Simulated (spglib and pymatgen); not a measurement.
Tb$_{8}$Ga$_{3}$Co: one structure

```
Tb8Ga3Co
1.0
   10.08237     0.00000     0.00000
   -5.04119     8.73159     0.00000
    0.00000     0.00000     6.94216
Tb Ga Co
16 6 2
Direct
  0.65533   0.82766   0.99015
  0.82766   0.65533   0.49015
  0.17234   0.82766   0.99015
  0.34467   0.17234   0.49015
  0.17234   0.34467   0.99015
  0.82766   0.17234   0.49015
  0.33333   0.66667   0.67233
  0.66667   0.33333   0.17233
  0.07311   0.53655   0.29213
  0.53655   0.07311   0.79213
  0.46345   0.53655   0.29213
  0.92689   0.46345   0.79213
  0.46345   0.92689   0.29213
  0.53655   0.46345   0.79213
  0.00000   0.00000   0.27003
  0.00000   0.00000   0.77003
  0.67292   0.83646   0.53951
  0.83646   0.67292   0.03951
  0.16354   0.83646   0.53951
  0.32708   0.16354   0.03951
  0.16354   0.32708   0.53951
  0.83646   0.16354   0.03951
  0.33333   0.66667   0.05530
  0.66667   0.33333   0.55530
```

Task: Compute the reciprocal basis b1, b2, b3 (a_i·b_j = 2π δ_ij).

Result: rows in 1/Å:
```
0.6232  0.3598  0.0000
0.0000  0.7196  0.0000
0.0000  0.0000  0.9051
```

Zone volume 0.4059 Å⁻³.

Task: How many irreducible k-points remain of a Γ-centred 3×3×4 mesh, with time reversal?

Result: 9 of 36.

The structure is the DFT-relaxed one (GGA, GGA+U or r2SCAN) of Materials Project entry mp-1191472. By spglib and pymatgen, symprec 0.01 Å.
